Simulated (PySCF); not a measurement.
Gas-phase reaction: SnO2 + 3 SnCl4 = 4 SnCl3 + 2 O

Computed with PySCF and rigid-rotor harmonic-oscillator thermochemistry at 1 bar. † marks an energy on the PBE0/def2-TZVP geometry and frequencies. Open shells (unrestricted): SnCl3 (multiplicity 2), O (multiplicity 3); the rest are closed-shell singlets. Spin-orbit splitting is ignored; it lowers the true energy and changes the entropy of O. B3LYP is the form with VWN-RPA correlation. Sn: scalar-relativistic def2 core potential, no spin-orbit coupling. SnO2, SnCl3: computed as isolated molecules; such fragments, hydroxides, amides, oligomers or adducts are transient or little studied in the gas.

B3LYP/def2-TZVP† gives ΔH°(298 K) = 769 kJ.

Q: What do BLYP/def2-TZVP†, PBE/def2-TZVP†, M06-2X/def2-TZVP† give?

A: BLYP/def2-TZVP†: 810 kJ; PBE/def2-TZVP†: 878 kJ; M06-2X/def2-TZVP†: 794 kJ. For scale, ΔH°(298 K) is 769 kJ at this level, 835 kJ at ωB97M-V/def2-TZVP†, and runs from 222 to 1162 kJ over the 17 levels computed.
